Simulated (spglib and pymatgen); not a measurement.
Space group P4₂/n, origin choice 1 (No. 86); a = 10.129 Å, b = 10.129 Å, c = 5.068 Å, α = 90.00°, β = 90.00°, γ = 90.00°

```tsv
atom	site	symmetry	x	y	z
Ti	8g	1	0.2174	0.3177	0.0039
Ti	8g	1	0.0284	0.1416	0.7819
Ti	8g	1	0.0816	0.6075	0.0311
Si	8g	1	0.0421	0.2052	0.2882
```

The cell is strained by +2 % along [111]; perpendicular directions and fractional coordinates are kept.

Q: What space group results, and how do the sites split?

A: Triclinic, point group -1 (order 2, from 8), Pearson symbol aP32. (No energy is implied.) Sites in one of the equivalent settings:

Space group P-1 (No. 2); a = 5.079 Å, b = c = 10.220 Å, α = 88.99°, β = γ = 89.49°

| atom | site | symmetry | x | y | z |
|---|---|---|---|---|---|
| Ti | 2i | 1 | 0.7539 | 0.5326 | 0.0677 |
| Ti | 2i | 1 | 0.2539 | 0.5677 | 0.4674 |
| Ti | 2i | 1 | 0.2461 | 0.0326 | 0.5677 |
| Ti | 2i | 1 | 0.2539 | 0.9323 | 0.0326 |
| Ti | 2i | 1 | 0.0319 | 0.1085 | 0.2216 |
| Ti | 2i | 1 | 0.4681 | 0.2784 | 0.1085 |
| Ti | 2i | 1 | 0.0319 | 0.3916 | 0.2784 |
| Ti | 2i | 1 | 0.4681 | 0.2216 | 0.3916 |
| Ti | 2i | 1 | 0.2811 | 0.6425 | 0.1684 |
| Ti | 2i | 1 | 0.2189 | 0.3316 | 0.6425 |
| Ti | 2i | 1 | 0.2811 | 0.8575 | 0.3316 |
| Ti | 2i | 1 | 0.2189 | 0.1684 | 0.8575 |
| Si | 2i | 1 | 0.5382 | 0.0448 | 0.2079 |
| Si | 2i | 1 | 0.9618 | 0.2921 | 0.0448 |
| Si | 2i | 1 | 0.5382 | 0.4552 | 0.2921 |
| Si | 2i | 1 | 0.0382 | 0.7921 | 0.5448 |

The structure is the DFT-relaxed one (GGA, GGA+U or r2SCAN) of Materials Project entry mp-980420. Analysis: spglib and pymatgen, 0.01 Å.
